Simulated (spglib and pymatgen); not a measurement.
## LaNiBN in P4/nmm

```cif
data_B2La2N2Ni2
_chemical_formula_sum 'La2 Ni2 B2 N2'
_space_group_name_H-M_alt 'P4/nmm :1'
_space_group_IT_number 129
_space_group_name_Hall 'P 4ab 2ab -1ab'
_cell_length_a 3.77950
_cell_length_b 3.77950
_cell_length_c 7.30743
_cell_angle_alpha 90.000
_cell_angle_beta 90.000
_cell_angle_gamma 90.000
loop_
_space_group_symop_operation_xyz
  'x, y, z'
  '-y+1/2, x+1/2, z'
  '-x, -y, z'
  'y+1/2, -x+1/2, z'
  'x+1/2, -y+1/2, -z'
  '-y, -x, -z'
  '-x+1/2, y+1/2, -z'
  'y, x, -z'
  '-x+1/2, -y+1/2, -z'
  'y, -x, -z'
  'x+1/2, y+1/2, -z'
  '-y, x, -z'
  '-x, y, z'
  'y+1/2, x+1/2, z'
  'x, -y, z'
  '-y+1/2, -x+1/2, z'
loop_
_atom_site_label
_atom_site_type_symbol
_atom_site_symmetry_multiplicity
_atom_site_Wyckoff_symbol
_atom_site_fract_x
_atom_site_fract_y
_atom_site_fract_z
_atom_site_occupancy
La1 La 2 c 0.50000 0.00000 0.17815 1
Ni1 Ni 2 b 0.50000 0.50000 0.50000 1
B1 B 2 c 0.00000 0.50000 0.36569 1
N1 N 2 c 0.00000 0.50000 0.16801 1
```

Question: Do the factor-group analysis of the Γ-point phonons.

Answer: Point group 4/mmm, 8 atoms in the primitive cell, 24 modes. Γ = 3A1g + B1g + 4Eg + 4A2u + 4Eu. Acoustic: A2u + Eu. IR active: 3A2u + 3Eu. Raman active: 3A1g + B1g + 4Eg. Silent: none. (Labels as in phonopy's character tables, standard setting.)

Structure: Materials Project mp-20881, relaxed with DFT. (spglib and pymatgen; tolerance 0.01 Å.)
